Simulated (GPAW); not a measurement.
# Polarising Si/Au(110) with a field along the normal

The dipole of the cell at several fields, atoms fixed. What does the strongest field give, and what length does the slope stand for?

How it was computed: GPAW 26.7.0, plane waves (400 eV), PAW setups, PBE, 8×11 mesh, a dipole layer in the vacuum; geometry relaxed without an applied field with GPAW. The cell's area is 11.77 Å², and e/ε0 = 180.95 V Å.

Results, with one row withheld:

| field (V/Å) | dipole (e Å) |
| --- | --- |
| −0.2 | −0.1058 |
| −0.1 | −0.0406 |
| −0.05 | −0.0080 |
| 0.05 | 0.0571 |
| 0.1 | 0.0896 |
| 0.2 | 0.1547 |
| 0.3 | ? |

Q: What is the dipole at 0.3 V/Å?

Worked answer. A line through the 6 points has the slope α = 0.651 e Å per V/Å and the intercept p₀ = 0.0245 e Å (r.m.s. residual 4.3e−05). At 0.3 V/Å it gives p = 0.0245 + 0.651 × 0.3 = 0.2199 e Å; the run gives 0.2199 e Å, so the response stays linear to 0.0 % of the induced part. Dividing by ε0 and the area: α/(ε0 A) = 0.651 × 180.95 / 11.77 = 10.01 Å, against 7.39 Å between the outer nuclei.

Caveats: This is the electronic response alone; ions that move would add to it in polar layers. No run was spin-polarised, so magnetic states weren't tested. Spin-orbit coupling is left out, which matters for the heavier atoms here.

Wall times in the study that this comes from, which may hold more runs than are used here (GPAW, PBE, SiAu5, 6 atoms, k-mesh 8×11, cutoff 400 eV), all on 1 thread of Arm Neoverse V1, shared host:

| run | runs | wall time |
| --- | --- | --- |
| relaxation | 1 | 36 min |
| whole script | 8 | 4.6 to 6.6 min each |
